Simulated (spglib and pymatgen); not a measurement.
Space group Pmn2₁ (No. 31); a = 5.5412 Å, b = 8.7973 Å, c = 4.6966 Å, α = β = γ = 90.00°

```json
[
 {"atom": "Ni", "site": "2a", "symmetry": "m..", "x": "0.0000", "y": "0.9806", "z": "0.0716"},
 {"atom": "H", "site": "4b", "symmetry": "1", "x": "0.1406", "y": "0.8159", "z": "0.4886"},
 {"atom": "H", "site": "2a", "symmetry": "m..", "x": "0.0000", "y": "0.4605", "z": "0.7511"},
 {"atom": "H", "site": "2a", "symmetry": "m..", "x": "0.0000", "y": "0.4550", "z": "0.1146"},
 {"atom": "H", "site": "4b", "symmetry": "1", "x": "0.3470", "y": "0.4076", "z": "0.4413"},
 {"atom": "P", "site": "2a", "symmetry": "m..", "x": "0.0000", "y": "0.1901", "z": "0.4979"},
 {"atom": "N", "site": "2a", "symmetry": "m..", "x": "0.5000", "y": "0.4739", "z": "0.4366"},
 {"atom": "O", "site": "2a", "symmetry": "m..", "x": "0.0000", "y": "0.8016", "z": "0.3651"},
 {"atom": "O", "site": "2a", "symmetry": "m..", "x": "0.0000", "y": "0.1647", "z": "0.8169"},
 {"atom": "O", "site": "4b", "symmetry": "1", "x": "0.2215", "y": "0.1142", "z": "0.3496"},
 {"atom": "O", "site": "2a", "symmetry": "m..", "x": "0.0000", "y": "0.3618", "z": "0.4382"}
]
```

Primitive lattice vectors (Å):
```
5.5412  0.0000  0.0000
0.0000  8.7973  0.0000
0.0000  0.0000  4.6966
```

Question: Compute the reciprocal basis b1, b2, b3 (a_i·b_j = 2π δ_ij).

Answer: rows in 1/Å:
```
1.1339  0.0000  0.0000
0.0000  0.7142  0.0000
0.0000  0.0000  1.3378
```

Zone volume 1.083 Å⁻³.

Question: How many irreducible k-points remain of a Γ-centred 6×4×8 mesh, with time reversal?

Answer: 60 of 192.

The structure is the DFT-relaxed one (GGA, GGA+U or r2SCAN) of Materials Project entry mp-735535. Worked out with spglib and pymatgen to 0.01 Å.
